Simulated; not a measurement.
**Whose spectrum is this?**

Method: r2SCAN, independent particles, without spin-orbit coupling, line width 0.1 eV (Gaussian); metals get a typed carrier damping. The response is along the first axis of the cell.

```
E (eV)    Im ε
  0.50  127.01
  1.00   44.05
  1.50   43.98
  2.00   14.91
  2.50    8.79
  3.00    4.76
  3.50    2.96
  4.00    1.94
  4.50    1.33
  5.00    0.95
  5.50    0.70
  6.00    0.52
  6.50    0.40
  7.00    0.31
  7.50    0.23
  8.00    0.19
  8.50    0.16
  9.00    0.13
  9.50    0.11
 10.00    0.10
```

Question: Which of these systems gave the spectrum?
A. NaZnH3 (Pm-3m)
B. In (I4/mmm)
C. KBr (Fm-3m)
D. Bi2Se3 (R-3m)

Answer: B. In (I4/mmm): a metal, with a Drude term, main peak of the conductivity above 1 eV at 1.58 eV. The others: KBr (Fm-3m), least direct gap 5.08 eV, ε∞ = 2.64 along the first axis, strongest peak along the first axis at 10.02 eV; Bi2Se3 (R-3m), least direct gap 0.49 eV, ε∞ = 19.59 along the first axis, strongest peak along the first axis at 2.55 eV; NaZnH3 (Pm-3m), a metal, with a Drude term, main peak of the conductivity above 1 eV at 4.42 eV.

Note: cells built here by substitution need not match a known phase.

Wall times in the study that this comes from, which may hold more runs than are used here, on shared hosts:

| run | level | formula | atoms | k-mesh | cutoff | dense mesh | hardware | wall time |
| --- | --- | --- | --- | --- | --- | --- | --- | --- |
| SCF and bands | PBE | In | 1 | 10×10×10 | 420 eV | – | 4 threads of Arm Neoverse V1 | 0.99 s |
| SCF and optical response | r2SCAN | In | 1 | 13×13×13 | 500 eV | 16×16×16 | 4 threads of Arm Neoverse V1 | 63 s |
| SCF and bands | PBE | KBr | 2 | 6×6×6 | 420 eV | – | 4 threads of Arm Neoverse N1 | 1.4 s |
| SCF and optical response | r2SCAN | KBr | 2 | 6×6×6 | 500 eV | 8×8×8 | 4 threads of Arm Neoverse N1 | 18 s |
| SCF and bands | PBE | Bi2Se3 | 5 | 6×6×6 | 420 eV | – | 4 threads of Arm Neoverse V1 | 6.6 s |
| SCF and optical response | r2SCAN | Bi2Se3 | 5 | 6×6×6 | 500 eV | 6×6×6 | 4 threads of Arm Neoverse V1 | 5.1 min |
| cell relaxation | PBE | NaZnH3 | 5 | 6×6×6 | 420 eV | – | 2 threads of Intel Xeon Platinum 8259CL at 2.50GHz (Skylake/Cascade Lake) | 5.3 s |
| SCF and bands | PBE | NaZnH3 | 5 | 6×6×6 | 420 eV | – | 2 threads of Intel Xeon Platinum 8259CL at 2.50GHz (Skylake/Cascade Lake) | 2 s |
| SCF and optical response | r2SCAN | NaZnH3 | 5 | 8×8×8 | 500 eV | 10×10×10 | 2 threads of Intel Xeon Platinum 8259CL at 2.50GHz (Skylake/Cascade Lake) | 80 s |

[Logs are printed without paths, hosts, clocks, repeated set-up lines and the standing remarks that a program may print on its own settings, such as how far it seeks lower states.]
